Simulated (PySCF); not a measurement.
A structure optimised at B3LYP-D3(BJ)/def2-SVP, used in a PySCF frequency run:

```xyz
11

C     -1.7075    -0.4822     0.0000
C     -0.8131     0.7560     0.0000
C      0.6621     0.4193     0.0000
F      0.9811    -0.3246    -1.0983
F      0.9811    -0.3246     1.0983
H     -1.5159    -1.1005     0.8895
H     -2.7700    -0.1976     0.0000
H     -1.5159    -1.1005    -0.8895
H     -1.0086     1.3841    -0.8851
H     -1.0086     1.3841     0.8851
H      1.3104     1.3142     0.0000
```
Charge 0, spin multiplicity 1.

Question: Write its SMILES, formula and point group.

Answer: CCC(F)F, C3H6F2, Cs

Question: What are its rotational constants (standard atomic weights)?

Answer: 6.9545, 4.0804, 3.3871 GHz
